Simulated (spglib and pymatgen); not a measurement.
LaSiPt in I4₁md

Space group I4₁md (No. 109); a = 4.270 Å, b = 4.270 Å, c = 14.611 Å, α = 90.00°, β = 90.00°, γ = 90.00°

```json
[
 {"atom": "La", "site": "4a", "symmetry": "2mm.", "x": "0.0000", "y": "0.0000", "z": "0.8300"},
 {"atom": "Si", "site": "4a", "symmetry": "2mm.", "x": "0.0000", "y": "0.0000", "z": "0.2496"},
 {"atom": "Pt", "site": "4a", "symmetry": "2mm.", "x": "0.0000", "y": "0.0000", "z": "0.4174"}
]
```

### Question
List all atoms of the conventional cell.

### Answer
12 atoms, in fractional coordinates:

```
atom       x       y       z
----  ------  ------  ------
La    0.0000  0.0000  0.8300
La    0.0000  0.5000  0.0800
La    0.5000  0.0000  0.5800
La    0.5000  0.5000  0.3300
Si    0.0000  0.0000  0.2496
Si    0.0000  0.5000  0.4996
Si    0.5000  0.0000  0.9996
Si    0.5000  0.5000  0.7496
Pt    0.0000  0.0000  0.4174
Pt    0.0000  0.5000  0.6674
Pt    0.5000  0.0000  0.1674
Pt    0.5000  0.5000  0.9174
```

Coordinates from mp-1206485 of the Materials Project (computed, not measured). Worked out with spglib and pymatgen to 0.01 Å.
